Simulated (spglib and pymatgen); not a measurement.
Ge3Os2 in Pbcn

```cif
data_Ge24Os16
_chemical_formula_sum 'Ge24 Os16'
_space_group_name_H-M_alt 'Pbcn'
_space_group_IT_number 60
_space_group_name_Hall '-P 2n 2ab'
_cell_length_a 11.54500
_cell_length_b 9.26106
_cell_length_c 5.77654
_cell_angle_alpha 90.000
_cell_angle_beta 90.000
_cell_angle_gamma 90.000
loop_
_atom_site_label
_atom_site_type_symbol
_atom_site_symmetry_multiplicity
_atom_site_Wyckoff_symbol
_atom_site_fract_x
_atom_site_fract_y
_atom_site_fract_z
_atom_site_occupancy
Ge1 Ge 8 d 0.13223 0.39598 0.09887 1
Ge2 Ge 8 d 0.17828 0.06585 0.90939 1
Ge3 Ge 8 d 0.42628 0.28770 0.04341 1
Os1 Os 4 c 0.00000 0.57554 0.25000 1
Os2 Os 4 c 0.00000 0.03905 0.25000 1
Os3 Os 8 d 0.24518 0.18689 0.25908 1
```

Problem. What layers does a cut along (001) meet, and what is the surface unit cell?

Solution. Surface mesh 9.261 Å × 11.545 Å, angle 90.0°, area 106.92 Å². The stacking repeats (up to a lateral shift) every 5.777 Å. Layers (atoms within 0.1 Å grouped), per mesh:

```
layer  height (Å)  atoms  gap to next (Å)
-----  ----------  -----  ---------------
1            0.02    Ge4             0.30
2            0.32    Ge2             0.50
3            0.82    Ge2             0.30
4            1.12    Ge4             0.90
5            2.02    Os8             0.90
6            2.91    Ge4             0.30
7            3.21    Ge2             0.50
8            3.71    Ge2             0.30
9            4.01    Ge4             0.90
10           4.90    Os8             0.90
```

Structure: Materials Project mp-16610, relaxed with DFT. (spglib and pymatgen; tolerance 0.01 Å.)
